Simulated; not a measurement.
**A self-consistent single point of Rb3FeF6 (Fm-3m, 10 atoms in the cell) with the unnamed code**

Method: LDA (PW92), default PAW files made with PBE (plane waves; the unnamed code).

This input was run:

Input for the unnamed code:
```yaml
crystal:
  lattice:
    - [0.00000000, 4.63056800, 4.63056800]
    - [4.63056800, 0.00000000, 4.63056800]
    - [4.63056800, 4.63056800, 0.00000000]
  atoms:
    - { symbol: Rb, position: [0.25000000, 0.25000000, 0.25000000] }
    - { symbol: Rb, position: [0.75000000, 0.75000000, 0.75000000] }
    - { symbol: Rb, position: [0.50000000, 0.50000000, 0.50000000] }
    - { symbol: Fe, position: [0.00000000, 0.00000000, 0.00000000], spin: 4.0 }
    - { symbol: F, position: [0.78654000, 0.21346000, 0.21346000] }
    - { symbol: F, position: [0.21346000, 0.78654000, 0.78654000] }
    - { symbol: F, position: [0.21346000, 0.78654000, 0.21346000] }
    - { symbol: F, position: [0.78654000, 0.21346000, 0.78654000] }
    - { symbol: F, position: [0.21346000, 0.21346000, 0.78654000] }
    - { symbol: F, position: [0.78654000, 0.78654000, 0.21346000] }
basis:
  ecutwfc: 420.0 eV
kpoints:
  mp_grid: { grid: [3, 3, 3] }
hamiltonian:
  xc: lda
  pseudopotentials: { kind: paw }
magnetization:
  spin_polarized: true
scf:
  occupations: { method: gaussian, width: 0.01 eV }
output:
  forces: true
  eigenvalues: true
  stress: true
```

The program printed (abridged):

```
WARN dft: RAYON_NUM_THREADS=1 ignored (pool sized by the plan → 1); use --threads N
Pseudopotentials: kind: paw
Pseudopotential: Rb, paw, valence charge 9
Pseudopotential: Fe, paw, valence charge 16
Pseudopotential: F, paw, valence charge 7
Crystal: 10 atoms, lattice volume = 198.579 Å³
Basis set: ecut = 420 eV, 3839 PW (Γ)
Bands: 55, of which v1, the nominal top of the filled ones, is band 43 counted from 1 (42 counted from 0)
Symmetry: 48 space group operations
Space group: Fm-3m (ITA 225), of the structure as read, at distance tolerance 5.8e-5 Å
Magnetic group: BNS 225.116 (UNI 1618), of the structure as read, at distance tolerance 5.8e-5 Å
k-points: 4 of 27
PAW frozen core: Rb, regenerated for the run's functional, and the local potential with it
PAW frozen core: Fe, regenerated for the run's functional, and the local potential with it
PAW frozen core: F, regenerated for the run's functional, and the local potential with it
Initial density: superposition of atomic densities (chi_scale 0.1, normalization cell, long waves kept (reshape's long-wave potential 0.03 eV rms))
Starting moments: Σ|m| = 4 μB on 1 of 10 sites
Initial wavefunctions: pseudopotential atomic-orbital guess
Eigensolver: davidson
Functional: x = slater, c = lda
SCF iter   1: F=—  HF=-18715.840976 eV  |F-HF|=—  |Δ(HF+E_count)|=         —  Δρ=1.54e-1 (↑9.57e-2 ↓1.54e-1)  dr2=7.89e1  dr2_m=8.77e0  M=1.000 μB ∫|m|=1.587 μB  β_m=0.30  ethr=3.10e-3  ⟨swp⟩=7.5  Hψ=1873  notcnv=0  defer=2
Mixer restart at iter 1: flushing history
all-band conjugate gradients solve this SCF's bands
preconditioner: auto → Resta (q_TF=auto, 2.368 Å⁻¹)
spin=Collinear: Resta preconditioning applied to the charge; magnetization (m = ρ↑ − ρ↓) channel mixes plain (no charge-response kernel on spin).
SCF iter   2: F=—  HF=-18705.174730 eV  |F-HF|=—  |Δ(HF+E_count)|=    1.07e1  Δρ=5.74e-2 (↑3.67e-2 ↓5.74e-2)  dr2=5.91e0  dr2_m=3.37e0  M=5.000 μB ∫|m|=5.002 μB  β_m=0.28  ethr=3.10e-3  ⟨swp⟩=4.0  Hψ=1178  notcnv=0  defer=42
SCF iter   3: F=—  HF=-18704.324570 eV  |F-HF|=—  |Δ(HF+E_count)|=   8.50e-1  Δρ=4.08e-2 (↑3.20e-2 ↓4.08e-2)  dr2=3.37e0  dr2_m=2.06e0  M=5.000 μB ∫|m|=5.004 μB  β_m=0.53  ethr=3.10e-3  ⟨swp⟩=3.1  Hψ=633  notcnv=0  defer=42
SCF iter   4: F=—  HF=-18703.290011 eV  |F-HF|=—  |Δ(HF+E_count)|=    1.03e0  Δρ=1.16e-2 (↑4.89e-3 ↓1.16e-2)  dr2=6.24e-1  dr2_m=3.47e-2  M=5.000 μB ∫|m|=5.025 μB  β_m=0.55  ethr=3.10e-3  ⟨swp⟩=3.1  Hψ=905  notcnv=0  defer=45
SCF iter   5: F=—  HF=-18703.066978 eV  |F-HF|=—  |Δ(HF+E_count)|=   2.23e-1  Δρ=3.85e-3 (↑3.22e-3 ↓3.85e-3)  dr2=5.66e-2  dr2_m=1.14e-2  M=5.000 μB ∫|m|=5.031 μB  β_m=0.78  ethr=7.34e-4  ⟨swp⟩=3.4  Hψ=880  notcnv=0  defer=45
SCF iter   6: F=—  HF=-18703.060342 eV  |F-HF|=—  |Δ(HF+E_count)|=         —  Δρ=1.79e-3 (↑6.84e-4 ↓1.79e-3)  dr2=8.92e-3  dr2_m=1.50e-3  M=5.000 μB ∫|m|=5.032 μB  β_m=0.78  ethr=6.66e-5  ⟨swp⟩=2.8  Hψ=709  notcnv=0  defer=47
Mixer restart at iter 6: flushing history
SCF iter   7: F=—  HF=-18703.059592 eV  |F-HF|=—  |Δ(HF+E_count)|=   7.50e-4  Δρ=1.03e-3 (↑1.03e-3 ↓7.39e-4)  dr2=3.63e-3  dr2_m=1.19e-4  M=5.000 μB ∫|m|=5.034 μB  β_m=0.72  ethr=1.05e-5  ⟨swp⟩=3.0  Hψ=874  notcnv=0  defer=47
SCF iter   8: F=—  HF=-18703.059424 eV  |F-HF|=—  |Δ(HF+E_count)|=   1.68e-4  Δρ=4.53e-4 (↑2.18e-4 ↓4.53e-4)  dr2=8.78e-4  dr2_m=4.05e-5  M=5.000 μB ∫|m|=5.033 μB  β_m=0.73  ethr=4.27e-6  ⟨swp⟩=2.5  Hψ=852  notcnv=0  defer=47
SCF iter   9: F=—  HF=-18703.059313 eV  |F-HF|=—  |Δ(HF+E_count)|=   1.12e-4  Δρ=1.29e-4 (↑1.27e-4 ↓1.29e-4)  dr2=1.30e-4  dr2_m=3.38e-6  M=5.000 μB ∫|m|=5.034 μB  β_m=0.79  ethr=1.03e-6  ⟨swp⟩=2.0  Hψ=792  notcnv=0  defer=47
SCF iter  10: F=—  HF=-18703.059297 eV  |F-HF|=—  |Δ(HF+E_count)|=   1.52e-5  Δρ=6.98e-5 (↑6.26e-5 ↓6.98e-5)  dr2=2.78e-5  dr2_m=5.75e-7  M=5.000 μB ∫|m|=5.034 μB  β_m=0.71  ethr=1.53e-7  ⟨swp⟩=2.0  Hψ=624  notcnv=0  defer=47
SCF iter  11: F=—  HF=-18703.059297 eV  |F-HF|=—  |Δ(HF+E_count)|=   3.71e-7  Δρ=2.55e-5 (↑1.08e-5 ↓2.55e-5)  dr2=1.93e-6  dr2_m=1.93e-7  M=5.000 μB ∫|m|=5.034 μB  β_m=0.86  ethr=3.27e-8  ⟨swp⟩=2.5  Hψ=690  notcnv=0  defer=47
SCF iter  12: F=—  HF=-18703.059297 eV  |F-HF|=—  |Δ(HF+E_count)|=   3.82e-7  Δρ=2.86e-6 (↑2.83e-6 ↓2.86e-6)  dr2=6.66e-8  dr2_m=6.24e-10  M=5.000 μB ∫|m|=5.034 μB  β_m=0.93  ethr=2.27e-9  ⟨swp⟩=2.1  Hψ=657  notcnv=0  defer=47
SCF iter  13: F=-18703.059297 eV  HF=-18703.059297 eV  |F-HF|=1.65e-9  |Δ(HF+E_count)|=   1.19e-8  Δρ=8.67e-7 (↑5.08e-7 ↓8.67e-7)  dr2=4.98e-9  dr2_m=1.97e-10  M=5.000 μB ∫|m|=5.034 μB  ethr=7.83e-11  ⟨swp⟩=10.6  Hψ=2238  notcnv=0
SCF 1 converged in 13 iterations: F = -18703.059297 eV  dr2 = 4.98e-9
SCF converged after 13 iterations
Magnetization: 5.0000 μB (45.0000 up, 40.0000 down)
Absolute magnetization: 5.0337 μB (∫|ρ↑−ρ↓|, with the PAW one-centre terms)
Spin contamination: 0.0029 ħ² per cell (⟨S²⟩ above its minimum at these occupations)
Per-site moments (μB) at R_I (Å): [(0.0004831384450496179, 1.3578454834657432), (0.00048313844504956446, 1.3578454834657432), (0.008725341123477146, 1.094645437644), (3.8972292588191477, 0.8154638623560001), (0.11678217517905297, [...]
Free energy (F): -18703.059297 eV
Harris-Foulkes:  -18703.059297 eV  (|F-HF|=1.65e-9)
Internal energy: -18703.059297 eV  (E = F + TS)
E sigma→0 (E₀):  -18703.059297 eV
Fermi energy:    3.417525 eV
--- Per-component energies (eV) ---
  E_band       = -934.674745
  E_kinetic    = 2136.849083
  E_local      = -10041.175946  (includes V_loc(G=0)·N_el)
  E_nonlocal   = 1215.569742
  E_hartree    = 3864.458946
  E_xc         = -966.970354
  E_vxc        = -1159.594111  (∫ρ·V_xc dr)
  E_paw        = -9999.279166  (= ΣΔE_a)
  E_vpaw       = -815.256594  (= ΣTr[D̂ρ^β])
  E_aug_tail   = 0.013193  (compensation charges beyond the density's cutoff)
  E_ewald      = -4914.419619
  E_core_change = 1.894824  (= ΣΔE_core)
  E_smearing   = -0.000000  (= −TS)
  E_closure    = 0.000000  (closes the sum)
  Σ components = -18703.059297   (vs F -18703.059297, Δ=0.00e0)
--- Forces (eV/Å), atoms counted from 1 ---
  atom   1  Rb     0.00000000     0.00000000    -0.00000000
  atom   2  Rb     0.00000000    -0.00000000    -0.00000000
  atom   3  Rb    -0.00000000     0.00000000    -0.00000000
  atom   4  Fe    -0.00000000     0.00000000     0.00000000
  atom   5  F     -0.55399086    -0.00000000     0.00000000
  atom   6  F      0.55399086     0.00000000     0.00000000
  atom   7  F      0.00000000    -0.55399086     0.00000000
  atom   8  F      0.00000000     0.55399086    -0.00000000
  atom   9  F      0.00000000     0.00000000    -0.55399086
  atom  10  F      0.00000000    -0.00000000     0.55399086
  max |Σ_I F_I| component: 2.22e-16 eV/Å
--- Stress (GPa, compression-positive) ---
       -5.396364      -0.000000       0.000000
       -0.000000      -5.396364      -0.000000
        0.000000       0.000000      -5.396364
  P = ⅓ Tr σ = -5.3964 GPa (-53.964 kbar)
  The stress holds the Pulay correction. Without it, at fixed plane waves, as pw.x and ABINIT print it: P = -5.9135 GPa
--- Band table (eV; the first three rows and the last of 8) ---
  k-point 0 ↑: bands = ["-86.6263", "-52.9719", "-52.9719", "-52.9719", "-22.2698", "-22.2483", "-21.2651", "-18.4657", "-18.1640", "-18.1640", "-18.1640", "-18.1052", "-18.1052", "-6.4337", "-6.4337", "-6.4337", "-6.3533", "-6.3533", "-6.3533", [...]
  k-point 1 ↑: bands = ["-86.6262", "-52.9719", "-52.9719", "-52.9719", "-22.2626", "-22.2521", "-21.2647", "-18.5121", "-18.1545", "-18.1545", "-18.1249", "-18.1154", "-18.1154", "-6.4096", "-6.4096", "-6.3787", "-6.3534", "-6.3534", "-6.3034", [...]
  k-point 2 ↑: bands = ["-86.6262", "-52.9719", "-52.9719", "-52.9719", "-22.2619", "-22.2517", "-21.2651", "-18.5064", "-18.1663", "-18.1663", "-18.1494", "-18.1041", "-18.0881", "-6.4342", "-6.4342", "-6.3638", "-6.3081", "-6.3039", "-6.3039", [...]
  k-point 3 ↓: bands = ["-81.8210", "-48.3171", "-48.3171", "-48.3171", "-22.2559", "-22.2557", "-21.2528", "-18.2928", "-17.9400", "-17.9308", "-17.9188", "-17.8830", "-17.8542", "-6.4078", "-6.3970", "-6.3647", "-6.3246", "-6.3181", "-6.2785", [...]
```

The run converged in 13 iterations.

The starting cell comes from a database of computed structures (which also holds hypothetical and non-ambient phases and stackings), without a prior relaxation at this level. Its lattice was rescaled by a random factor within 2.5 % of one. With one magnetic atom in the cell only a parallel order is possible. With a pressure of about -5 GPa the cell is away from its equilibrium volume at this level. The unnamed code's pressure includes its estimate of the finite-basis (Pulay) stress. Without the estimate this run gives -5.91 GPa.
